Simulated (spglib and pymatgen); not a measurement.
```
CaCdAu
1.0
    7.47907     0.00000     0.00000
    0.00000     4.25175     0.00000
    0.00000     0.00000     8.91822
Ca Cd Au
4 4 4
Direct
  0.04585   0.25000   0.31884
  0.95415   0.75000   0.68116
  0.45415   0.75000   0.81884
  0.54585   0.25000   0.18116
  0.86218   0.75000   0.06197
  0.13782   0.25000   0.93803
  0.63782   0.25000   0.56197
  0.36218   0.75000   0.43803
  0.24767   0.25000   0.63045
  0.75233   0.75000   0.36955
  0.25233   0.75000   0.13045
  0.74767   0.25000   0.86955
```

Question: Compute the reciprocal basis b1, b2, b3 (a_i·b_j = 2π δ_ij).

Answer: rows in 1/Å:
```
0.8401  0.0000  0.0000
0.0000  1.4778  0.0000
0.0000  0.0000  0.7045
```

Zone volume 0.8747 Å⁻³.

Question: Reduce the Γ-centred 5×8×4 Monkhorst–Pack mesh by symmetry and time reversal: how many points are left?

Answer: 45 of 160.

Structure: Materials Project mp-569628, relaxed with DFT. Analysis: spglib and pymatgen, 0.01 Å.
